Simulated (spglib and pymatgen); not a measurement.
Space group Pnma (No. 62); a = 13.672 Å, b = 4.416 Å, c = 16.032 Å, α = 90.00°, β = 90.00°, γ = 90.00°

```csv
atom,site,symmetry,x,y,z
Ba,4c,.m.,0.2386,0.2500,0.6695
Lu,4c,.m.,0.0812,0.2500,0.4031
Lu,4c,.m.,0.0576,0.2500,0.8898
Te,4c,.m.,0.0887,0.2500,0.0746
Te,4c,.m.,0.2962,0.2500,0.3446
Te,4c,.m.,0.3763,0.2500,0.0272
Te,4c,.m.,0.0278,0.7500,0.2843
```

Do the factor-group analysis of the Γ-point phonons.

Point group mmm, 28 atoms in the primitive cell, 84 modes. Γ = 14Ag + 7B1g + 14B2g + 7B3g + 7Au + 14B1u + 7B2u + 14B3u. Acoustic: B1u + B2u + B3u. IR active: 13B1u + 6B2u + 13B3u. Raman active: 14Ag + 7B1g + 14B2g + 7B3g. Silent: 7Au. (Labels as in phonopy's character tables, standard setting.)

Coordinates from mp-1192634 of the Materials Project (computed, not measured). Analysis: spglib and pymatgen, 0.01 Å.
